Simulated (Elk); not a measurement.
## LiRh: energy over the lowest against total spin moment, fitted and tested on a withheld row

System: LiRh, 1 Li and 1 Rh in the cell, space group P-6m2. Cell as run: a = 2.652, b = 2.652, c = 4.327 Å, angles 90.0, 90.0, 120.0°, 2 atoms. From the study “LiRh: energy against a fixed spin moment”.

Method: PBE; all-electron APW+lo (Elk 11.2.3 (patched build)). Settings shared by all rows: 10×10×6 k-mesh, RK_max 7, smearing width 0.136057 eV.

Results; the value marked ? is withheld:

```
total spin moment (μB a cell)  energy over the lowest (meV a cell)
                            0                                 0.00
                     0.075015                                 0.32
                      0.14998                                 1.29
                        0.225                                 3.01
                          0.3                                    ?
                        0.375                                 9.28
                      0.45001                                14.45
                        0.525                                21.77
                      0.59998                                32.42
```

Q: What energy over the lowest should the row at total spin moment = 0.3 μB a cell hold? Fit a suitable law to the other rows.

**Law.** Time reversal makes the energy at fixed moment even in the moment, so it is expanded as a Landau series in M². In symbols, E = c0 + c2 M² + c4 M⁴ + c6 M⁶, with energy over the lowest in meV a cell.

**Fit.** Least squares on 8 rows gives c0 = -0.016383, c2 = 58.0269, c4 = 35.8434 and c6 = 147.833.

```
total spin moment (μB a cell)  computed     fit  computed − fit
                            0      0.00  -0.016           0.016
                     0.075015      0.32   0.311           0.009
                      0.14998      1.29   1.309          -0.019
                        0.225      3.01   3.032          -0.022
                        0.375      9.28   9.264           0.016
                      0.45001     14.45  14.432           0.018
                        0.525     21.77  21.796          -0.026
                      0.59998     32.42  32.413           0.007
```

Its quadratic term is positive, which makes M = 0 a minimum of the fitted curve.

**Prediction.** At total spin moment = 0.3 μB a cell the law predicts 5.604 meV a cell. The computed value is 5.59 meV a cell, 0.014 below the prediction. The row lies between fitted rows, so this is an interpolation. The miss is about equal to the rms residual of the fit, 0.018.

Wall times in the study that this comes from, which may hold more runs than are used here (Elk, PBE, LAPW, spin-polarised, LiRh, 2 atoms, k-mesh 10×10×6): 10 runs, 17 s to 5.5 min each, on 2 threads of Arm Neoverse V2, shared host.

[Logs and program files are shortened in this print: banners, set-up blocks, solver, clock and traceback lines can be left out without a mark of their own.]

[Logs are printed without paths, hosts, clocks, repeated set-up lines and the standing remarks that a program may print on its own settings, such as how far it seeks lower states.]

[Hosts, paths, dates, database ids (printed as entryN), source tags and the programs' standing remarks are cut or masked in the printed files.]

[Where a cell is said to come from a database of computed structures, the database is the Materials Project.]
